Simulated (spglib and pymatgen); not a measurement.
## Gd$_{2}$Al$_{6}$Si$_{4}$Pt in R-3m

```cif
data_Al18Gd6Pt3Si12
_chemical_formula_sum 'Gd6 Al18 Si12 Pt3'
_space_group_name_H-M_alt 'R-3m :H'
_space_group_IT_number 166
_space_group_name_Hall '-R 3 2"'
_cell_length_a 4.16147
_cell_length_b 4.16147
_cell_length_c 51.03417
_cell_angle_alpha 90.000
_cell_angle_beta 90.000
_cell_angle_gamma 120.000
loop_
_atom_site_label
_atom_site_type_symbol
_atom_site_symmetry_multiplicity
_atom_site_Wyckoff_symbol
_atom_site_fract_x
_atom_site_fract_y
_atom_site_fract_z
_atom_site_occupancy
Gd1 Gd 6 c 0.00000 0.00000 0.43362 1
Al1 Al 6 c 0.00000 0.00000 0.31837 1
Al2 Al 6 c 0.00000 0.00000 0.04964 1
Al3 Al 6 c 0.00000 0.00000 0.18513 1
Si1 Si 6 c 0.00000 0.00000 0.13524 1
Si2 Si 6 c 0.00000 0.00000 0.26652 1
Pt1 Pt 3 a 0.00000 0.00000 0.00000 1
```

Do the factor-group analysis of the Γ-point phonons.

Point group -3m, 13 atoms in the primitive cell, 39 modes. Γ = 6A1g + 6Eg + 7A2u + 7Eu. Acoustic: A2u + Eu. IR active: 6A2u + 6Eu. Raman active: 6A1g + 6Eg. Silent: none. (Labels as in phonopy's character tables, standard setting.)

The structure is the DFT-relaxed one (GGA, GGA+U or r2SCAN) of Materials Project entry mp-637030. Analysis: spglib and pymatgen, 0.01 Å.
